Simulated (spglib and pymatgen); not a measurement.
Simulated powder pattern, Cu Kα1, λ = 1.54056 Å (kinematic, ideal powder, no thermal factors, no anomalous dispersion; the 14 strongest lines at most, above 1 %, up to 2θ = 90°):

```json
[
 {"2θ (°)": "21.98", "I/Imax (%)": "24"},
 {"2θ (°)": "24.28", "I/Imax (%)": "25"},
 {"2θ (°)": "25.16", "I/Imax (%)": "100"},
 {"2θ (°)": "26.20", "I/Imax (%)": "21"},
 {"2θ (°)": "28.37", "I/Imax (%)": "93"},
 {"2θ (°)": "30.22", "I/Imax (%)": "26"},
 {"2θ (°)": "33.65", "I/Imax (%)": "36"},
 {"2θ (°)": "42.19", "I/Imax (%)": "27"},
 {"2θ (°)": "42.47", "I/Imax (%)": "38"},
 {"2θ (°)": "44.32", "I/Imax (%)": "30"},
 {"2θ (°)": "46.35", "I/Imax (%)": "20"},
 {"2θ (°)": "49.75", "I/Imax (%)": "33"},
 {"2θ (°)": "50.00", "I/Imax (%)": "40"},
 {"2θ (°)": "62.85", "I/Imax (%)": "20"}
]
```

Question: To which candidate does the pattern belong?
(A) Ba3In2F12, P4/mbm (No. 127), a = b = 9.5776 Å, c = 5.6545 Å, α = β = γ = 90.00°
(B) Ba6Mg7F26, Immm (No. 71), a = 5.8378 Å, b = 12.1407 Å, c = 15.0814 Å, α = β = γ = 90.00°
(C) TaClF8, Pcca (No. 54), a = 9.8018 Å, b = 5.8055 Å, c = 10.4581 Å, α = β = γ = 90.00°
(D) Ba12Cl5F19, P-62m (No. 189), a = b = 14.1483 Å, c = 4.2803 Å, α = β = 90.00°, γ = 120.00°

Answer: D, Ba12Cl5F19, P-62m (No. 189), a = b = 14.1483 Å, c = 4.2803 Å, α = β = 90.00°, γ = 120.00°

Other candidates: TaClF8, DFT-relaxed, Materials Project mp-28185; Ba3In2F12, DFT-relaxed, Materials Project mp-28274; Ba6Mg7F26, DFT-relaxed, Materials Project mp-18549.

Structure: Materials Project mp-560641, relaxed with DFT. Worked out with spglib and pymatgen to 0.01 Å.
